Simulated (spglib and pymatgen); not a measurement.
Space group I4/mcm (No. 140); a = b = 7.9263 Å, c = 14.8847 Å, α = β = γ = 90.00°

| atom | site | symmetry | x | y | z |
|---|---|---|---|---|---|
| Ca | 4c | 4/m.. | 0.0000 | 0.0000 | 0.0000 |
| Ca | 16l | ..m | 0.3211 | 0.1789 | 0.1437 |
| Ga | 4a | 422 | 0.0000 | 0.0000 | 0.2500 |
| Ga | 8h | m.2m | 0.1090 | 0.3910 | 0.0000 |

Compute the powder pattern for Cu Kα radiation (λ = 1.54184 Å).

Simulated powder pattern, Cu Kα, λ = 1.54184 Å (kinematic, ideal powder, no thermal factors, no anomalous dispersion; the 30 strongest lines at most, above 1 %, up to 2θ = 90°):

```json
[
 {"2θ (°)": "11.89", "d (Å)": "7.442", "I/Imax (%)": "18", "hkl": "(002)"},
 {"2θ (°)": "19.83", "d (Å)": "4.477", "I/Imax (%)": "46", "hkl": "(112)"},
 {"2θ (°)": "23.91", "d (Å)": "3.721", "I/Imax (%)": "7.2", "hkl": "(004)"},
 {"2θ (°)": "28.80", "d (Å)": "3.100", "I/Imax (%)": "4.9", "hkl": "(114)"},
 {"2θ (°)": "31.01", "d (Å)": "2.884", "I/Imax (%)": "100", "hkl": "(213)"},
 {"2θ (°)": "31.94", "d (Å)": "2.802", "I/Imax (%)": "21", "hkl": "(220)"},
 {"2θ (°)": "33.02", "d (Å)": "2.713", "I/Imax (%)": "61", "hkl": "(204)"},
 {"2θ (°)": "35.83", "d (Å)": "2.507", "I/Imax (%)": "49", "hkl": "(310)"},
 {"2θ (°)": "36.21", "d (Å)": "2.481", "I/Imax (%)": "10", "hkl": "(006)"},
 {"2θ (°)": "39.53", "d (Å)": "2.280", "I/Imax (%)": "17", "hkl": "(215)"},
 {"2θ (°)": "39.73", "d (Å)": "2.268", "I/Imax (%)": "12", "hkl": "(116)"},
 {"2θ (°)": "41.52", "d (Å)": "2.175", "I/Imax (%)": "24", "hkl": "(321)"},
 {"2θ (°)": "43.53", "d (Å)": "2.079", "I/Imax (%)": "11", "hkl": "(314)"},
 {"2θ (°)": "45.11", "d (Å)": "2.010", "I/Imax (%)": "9.0", "hkl": "(323)"},
 {"2θ (°)": "47.48", "d (Å)": "1.915", "I/Imax (%)": "9.6", "hkl": "(402)"},
 {"2θ (°)": "47.70", "d (Å)": "1.907", "I/Imax (%)": "12", "hkl": "(411)"},
 {"2θ (°)": "48.96", "d (Å)": "1.861", "I/Imax (%)": "11", "hkl": "(008)"},
 {"2θ (°)": "50.94", "d (Å)": "1.793", "I/Imax (%)": "5.3", "hkl": "(413)"},
 {"2θ (°)": "51.69", "d (Å)": "1.768", "I/Imax (%)": "8.7", "hkl": "(325)"},
 {"2θ (°)": "55.00", "d (Å)": "1.670", "I/Imax (%)": "11", "hkl": "(334)"},
 {"2θ (°)": "59.46", "d (Å)": "1.554", "I/Imax (%)": "5.3", "hkl": "(510)"},
 {"2θ (°)": "59.73", "d (Å)": "1.548", "I/Imax (%)": "6.8", "hkl": "(406)"},
 {"2θ (°)": "60.58", "d (Å)": "1.528", "I/Imax (%)": "8.6", "hkl": "(327)"},
 {"2θ (°)": "61.91", "d (Å)": "1.499", "I/Imax (%)": "4.8", "hkl": "(219)"},
 {"2θ (°)": "62.13", "d (Å)": "1.494", "I/Imax (%)": "14", "hkl": "(318)"},
 {"2θ (°)": "65.02", "d (Å)": "1.434", "I/Imax (%)": "21", "hkl": "(514)"},
 {"2θ (°)": "65.45", "d (Å)": "1.426", "I/Imax (%)": "8.4", "hkl": "(417)"},
 {"2θ (°)": "72.02", "d (Å)": "1.311", "I/Imax (%)": "5.5", "hkl": "(444)"},
 {"2θ (°)": "75.15", "d (Å)": "1.264", "I/Imax (%)": "6.3", "hkl": "(2 1 11)"},
 {"2θ (°)": "80.52", "d (Å)": "1.193", "I/Imax (%)": "5.4", "hkl": "(518)"}
]
```

Structure: Materials Project mp-1189870, relaxed with DFT. By spglib and pymatgen, symprec 0.01 Å.
